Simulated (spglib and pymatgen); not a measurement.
```cif
data_Ce4Ge2Si2
_chemical_formula_sum 'Ce4 Si2 Ge2'
_space_group_name_H-M_alt 'Pmc21'
_space_group_IT_number 26
_space_group_name_Hall 'P 2c -2'
_cell_length_a 4.02505
_cell_length_b 5.96684
_cell_length_c 8.33528
_cell_angle_alpha 90.000
_cell_angle_beta 90.000
_cell_angle_gamma 90.000
loop_
_space_group_symop_operation_xyz
  'x, y, z'
  '-x, -y, z+1/2'
  '-x, y, z'
  'x, -y, z+1/2'
loop_
_atom_site_label
_atom_site_type_symbol
_atom_site_symmetry_multiplicity
_atom_site_Wyckoff_symbol
_atom_site_fract_x
_atom_site_fract_y
_atom_site_fract_z
_atom_site_occupancy
Ce1 Ce 2 a 0.00000 0.36793 0.18199 1
Ce2 Ce 2 b 0.50000 0.13480 0.81930 1
Si1 Si 2 b 0.50000 0.37562 0.46551 1
Ge1 Ge 2 a 0.00000 0.12689 0.53323 1
```

Q: What layers does a cut along (011) meet, and what is the surface unit cell?

A: Surface mesh 4.025 Å × 10.251 Å, angle 90.0°, area 41.26 Å². The stacking repeats (up to a lateral shift) every 4.852 Å. Layers (atoms within 0.1 Å grouped), per mesh:

| layer | height (Å) | atoms | gap to next (Å) |
|---|---|---|---|
| 1 | 0.00 | Ce | 0.19 |
| 2 | 0.19 | Si | 0.34 |
| 3 | 0.53 | Ge | 0.88 |
| 4 | 1.41 | Si | 0.32 |
| 5 | 1.73 | Ge | 0.23 |
| 6 | 1.96 | Ce | 1.12 |
| 7 | 3.08 | Ce | 0.63 |
| 8 | 3.71 | Ce | 1.14 |

Structure: Materials Project mp-1226899, relaxed with DFT. Analysis: spglib and pymatgen, 0.01 Å.
